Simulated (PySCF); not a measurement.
The group X on ethyl-X is varied. Isolated molecules, 0 K electronic values unless said otherwise. One relaxed conformer stands for each flexible species; it need not be the lowest. Strings in code marks are SMILES.

These are B3LYP-D3(BJ)/def2-TZVP (PySCF) values and carry that method's errors. B3LYP has the VWN-RPA correlation part, as in Gaussian. Delta-SCF ions had no search for a lower state. 

| species | vertical ionisation energy (Delta-SCF) (eV) | S1 oscillator strength |
|---|---|---|
| X = H | 12.25 | 0.000 |
| X = ethyl (`CCCC` (C–C–C–C torsion 180°)) | 11.18 | 0.000 |
| X = isopropyl | 10.77 | 0.008 |
| X = chloro (`CCCl`) | 10.93 | 0.001 |
| X = dimethylamino (`CCN(C)C` (C–C–N–C torsion 65°)) | 8.00 | 0.021 |
| X = carboxy | 10.57 | 0.001 |
| X = borono (`C(C)B(O)O`) | 10.91 | 0.032 |
| X = germyl (`C[CH2][GeH3]`) | 10.37 | 0.020 |
| X = selanyl (`CC[SeH]` (C–C–Se–H torsion 63°)) | 8.85 | 0.001 |
| X = isocyano (`[C-]#[N+]CC`) | 11.21 | 0.000 |
| X = difluoromethyl (`FC(CC)F` (C–C–C–F torsion 179°)) | 11.78 | 0.009 |
| X = cyclopropyl (`CCC1CC1` (C–C–C–C torsion 155°)) | 9.96 | 0.017 |
